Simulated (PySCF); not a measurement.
Gas-phase reaction: GeH3 + 3 GeH2F2 + Si2H5 ⇌ 2 H3SiGeH3 + 2 GeHF3

Computed with PySCF and rigid-rotor harmonic-oscillator thermochemistry at 1 bar. † marks an energy on the PBE0/def2-TZVP geometry and frequencies; other levels use their own. Open shells (unrestricted): GeH3 (multiplicity 2), Si2H5 (multiplicity 2); the rest are closed-shell singlets. Ge: all electrons, no relativistic terms. GeH3, GeH2F2, Si2H5, GeHF3: computed as isolated molecules; such fragments, hydroxides, amides, oligomers or adducts are transient or little studied in the gas.

HF/def2-TZVP† gives ΔH°(298 K) = -234 kJ.

Question: What do ωB97X-V/def2-TZVP†, PBE/def2-SVP, r2SCAN/def2-TZVP† give?

Answer: ωB97X-V/def2-TZVP†: -333 kJ; PBE/def2-SVP: -312 kJ; r2SCAN/def2-TZVP†: -309 kJ. For scale, ΔH°(298 K) is -234 kJ at this level, -328 kJ at ωB97M-V/def2-TZVP†, and runs from -362 to -234 kJ over the 20 levels computed.
